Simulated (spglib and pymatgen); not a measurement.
Data:

```cif
data_As4Br12Pr12
_chemical_formula_sum 'Pr12 As4 Br12'
_space_group_name_H-M_alt 'P 1'
_space_group_IT_number 1
_cell_length_a 10.43738
_cell_length_b 10.43738
_cell_length_c 10.43738
_cell_angle_alpha 109.471
_cell_angle_beta 109.471
_cell_angle_gamma 109.471
loop_
_space_group_symop_operation_xyz
  'x, y, z'
loop_
_atom_site_label
_atom_site_type_symbol
_atom_site_fract_x
_atom_site_fract_y
_atom_site_fract_z
_atom_site_occupancy
Pr1 Pr 0.47820 0.48910 0.23910 1
Pr2 Pr 0.48910 0.75000 0.01090 1
Pr3 Pr 0.75000 0.23910 0.26090 1
Pr4 Pr 0.23910 0.47820 0.48910 1
Pr5 Pr 0.02180 0.26090 0.01090 1
Pr6 Pr 0.01090 0.02180 0.26090 1
Pr7 Pr 0.75000 0.01090 0.48910 1
Pr8 Pr 0.26090 0.75000 0.23910 1
Pr9 Pr 0.01090 0.48910 0.75000 1
Pr10 Pr 0.48910 0.23910 0.47820 1
Pr11 Pr 0.26090 0.01090 0.02180 1
Pr12 Pr 0.23910 0.26090 0.75000 1
As1 As 0.25000 0.25000 0.25000 1
As2 As 0.25000 0.50000 0.00000 1
As3 As 0.50000 0.00000 0.25000 1
As4 As 0.00000 0.25000 0.50000 1
Br1 Br 0.25000 0.75590 0.74410 1
Br2 Br 0.75590 0.51180 0.50590 1
Br3 Br 0.51180 0.50590 0.75590 1
Br4 Br 0.50590 0.25000 0.99410 1
Br5 Br 0.25000 0.99410 0.50590 1
Br6 Br 0.74410 0.25000 0.75590 1
Br7 Br 0.98820 0.74410 0.99410 1
Br8 Br 0.99410 0.98820 0.74410 1
Br9 Br 0.50590 0.75590 0.51180 1
Br10 Br 0.99410 0.50590 0.25000 1
Br11 Br 0.75590 0.74410 0.25000 1
Br12 Br 0.74410 0.99410 0.98820 1
```

### Question
What is the symmetry of this crystal? Give space group, standard cell and sites.

### Answer
Cubic, point group 432, Pearson symbol cI56; the primitive cell holds 28 atoms. Sites, in one of the equivalent choices of origin:

Space group I4₁32 (No. 214); a = b = c = 12.052 Å, α = β = γ = 90.00°

```csv
atom,site,symmetry,x,y,z
Pr,24g,..2,0.1141,0.3641,0.1250
As,8a,.32,0.1250,0.1250,0.1250
Br,24h,..2,0.1191,0.1309,0.6250
```

Structure: Materials Project mp-1209432, relaxed with DFT. Worked out with spglib and pymatgen to 0.01 Å.
